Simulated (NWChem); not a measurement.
# C₃H₃ClF₂; SMILES FC1(F)C[C@H]1Cl

```xyz
9

F     -0.2161     2.0032     0.7187
C      0.0564     0.9127    -0.0338
F      1.3618     0.8780    -0.3583
C     -0.9555     0.4251    -1.0159
C     -0.6664    -0.3611     0.2739
Cl     0.1762    -1.9062     0.1988
H     -1.9259     0.9404    -1.0894
H     -0.5602    -0.0033    -1.9499
H     -1.4264    -0.3233     1.0705
```
Atoms are numbered in this order, from 1.

Computed with NWChem. All runs use the structure optimised with PBE-D3(BJ)/def2-SVP.

Question: Order these by “dipole (D)”, lowest first: TPSSh/def2-SVP; LC-wPBE (HJS exchange hole, range parameter 0.4 per bohr)/def2-SVP; PBE/def2-SVP; Hartree-Fock/def2-SVP.

Answer: PBE/def2-SVP (1.87), TPSSh/def2-SVP (2.05), LC-wPBE (HJS exchange hole, range parameter 0.4 per bohr)/def2-SVP (2.12), Hartree-Fock/def2-SVP (2.46)
